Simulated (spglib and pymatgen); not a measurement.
```yaml
crystal:
  lattice:
    - [3.95489, 0.00000, 0.00000]
    - [0.00000, 3.95489, 0.00000]
    - [0.00000, 0.00000, 3.95489]
  atoms:
    - { symbol: La, position: [0.00000, 0.00000, 0.00000] }
    - { symbol: Re, position: [0.50000, 0.50000, 0.50000] }
    - { symbol: N, position: [0.00000, 0.50000, 0.50000] }
    - { symbol: N, position: [0.50000, 0.00000, 0.50000] }
    - { symbol: N, position: [0.50000, 0.50000, 0.00000] }
```

Q: Compute the reciprocal basis b1, b2, b3 (a_i·b_j = 2π δ_ij).

A: rows in 1/Å:
```
1.5887  0.0000  0.0000
0.0000  1.5887  0.0000
0.0000  0.0000  1.5887
```

Zone volume 4.010 Å⁻³.

Q: Reduce the Γ-centred 12×12×12 Monkhorst–Pack mesh by symmetry and time reversal: how many points are left?

A: 84 of 1728.

The structure is the DFT-relaxed one (GGA, GGA+U or r2SCAN) of Materials Project entry mp-989602. By spglib and pymatgen, symprec 0.01 Å.
